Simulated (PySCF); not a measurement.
Gas-phase reaction: 3 Al(CH₃)₃ + 2 Al → 5 AlH₃ + 3 C₃H₄ (propyne)

Computed with PySCF and rigid-rotor harmonic-oscillator thermochemistry at 1 bar. † marks an energy on the PBE0/def2-TZVP geometry and frequencies; other levels use their own. MP2 freezes the core. Open shells (unrestricted): Al (multiplicity 2); the rest are closed-shell singlets. Spin-orbit splitting is ignored; it lowers the true energy and changes the entropy of Al. AlH₃: computed as isolated molecules; such fragments, hydroxides, amides, oligomers or adducts are transient or little studied in the gas. MP2 isn't extrapolated to the basis-set limit.

M06-2X/def2-TZVP† gives ΔH°(298 K) = 789 kJ.

**Question.** What do PBE0/def2-SVP†, MP2/def2-SVP†, PBE/def2-SVP give?

**Answer.** PBE0/def2-SVP†: 803 kJ; MP2/def2-SVP†: 664 kJ; PBE/def2-SVP: 754 kJ. For scale, ΔH°(298 K) is 789 kJ at this level, 729 kJ at ωB97M-V/def2-TZVP†, and runs from 614 to 874 kJ over the 18 levels computed.
